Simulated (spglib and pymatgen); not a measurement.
**In$_{3}$Pd$_{2}$ in P-3m1**

Space group P-3m1 (No. 164); a = 4.561 Å, b = 4.561 Å, c = 5.564 Å, α = 90.00°, β = 90.00°, γ = 120.00°

```tsv
atom	site	symmetry	x	y	z
In	1a	-3m.	0.0000	0.0000	0.0000
In	2d	3m.	0.6667	0.3333	0.3551
Pd	2d	3m.	0.3333	0.6667	0.1500
```

All Pd atoms are moved by 0.15 Å along [001], the rest is kept.

Question: Which space group has the crystal after this change?

Answer: Trigonal, point group 3m (order 6, from 12), Pearson symbol hP5. Sites in one of the equivalent settings:

Space group P3m1 (No. 156); a = 4.561 Å, b = 4.561 Å, c = 5.564 Å, α = 90.00°, β = 90.00°, γ = 120.00°

| atom | site | symmetry | x | y | z |
|---|---|---|---|---|---|
| In | 1a | 3m. | 0.0000 | 0.0000 | 0.0000 |
| In | 1b | 3m. | 0.3333 | 0.6667 | 0.6449 |
| In | 1c | 3m. | 0.6667 | 0.3333 | 0.3551 |
| Pd | 1b | 3m. | 0.3333 | 0.6667 | 0.1770 |
| Pd | 1c | 3m. | 0.6667 | 0.3333 | 0.8769 |

Structure: Materials Project mp-510437, relaxed with DFT. (spglib and pymatgen; tolerance 0.01 Å.)
